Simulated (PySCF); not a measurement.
Gas-phase reaction: 2 C₃H₆ (propylene) ⇌ 2 CH₃ + C₄H₆ (butadiene)

Energies from PySCF, thermal terms from the rigid-rotor harmonic-oscillator model, ideal gas at 1 bar. 'Table' is the NASA 1993 thermochemical table (part measured, part estimated). † marks an energy on the PBE0/def2-TZVP geometry and frequencies; other levels use their own. CCSD(T) freezes the core. 6-31G* has spherical d functions here. Open shells (unrestricted): CH₃ (multiplicity 2); the rest are closed-shell singlets. B3LYP is the form with VWN-RPA correlation. CCSD(T) isn't extrapolated to the basis-set limit.

| level | ΔH°(298 K), kJ |
|---|---|
| table | 364.4 |
| B3LYP/6-31G* | ___ |
| CCSD(T)/def2-SVP† | ___ |
| CCSD(T)/def2-TZVPP† | 356.2 |
| HF/6-31G* | 241.3 |
| HF/def2-TZVP† | ___ |
| M06-2X/def2-TZVP† | 369.0 |
| PBE/def2-TZVP† | 359.9 |
| PBE0/def2-SVP† | 368.9 |
| r2SCAN/def2-TZVP† | ___ |
| LDA/def2-TZVP† | 440.7 |
| ωB97X-V/def2-TZVP† | 374.3 |

Q: Complete the blanks.

A: 
- B3LYP/6-31G*, ΔH°(298 K), kJ: 354.9
- CCSD(T)/def2-SVP†, ΔH°(298 K), kJ: 358.3
- HF/def2-TZVP†, ΔH°(298 K), kJ: 233.4
- r2SCAN/def2-TZVP†, ΔH°(298 K), kJ: 326.1
